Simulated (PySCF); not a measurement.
A structure optimised at PBE-D3(BJ)/def2-SVP, used in a PySCF frequency run:

```
B
O 1 1.3542
O 1 1.3849 2 124.29
C 2 1.4160 1 121.27 3 180.00
H 4 1.1103 2 109.62 1 -120.78
H 4 1.1103 5 108.05 2 119.41
H 4 1.1116 5 108.59 6 117.61
C 3 1.4659 1 89.36 2 180.00
H 8 1.1106 3 110.32 1 -119.65
H 8 1.1106 9 109.17 3 121.39
C 8 1.5458 9 115.50 10 132.14
H 11 1.1072 8 115.22 9 -0.27
H 11 1.1072 12 109.18 8 131.50
```

Problem. Write its SMILES, formula and point group.

Solution. COB1CCO1, C3H7BO2, Cs

Problem. What are its rotational constants (standard atomic weights)?

Solution. 9.2212, 2.4038, 1.9803 GHz
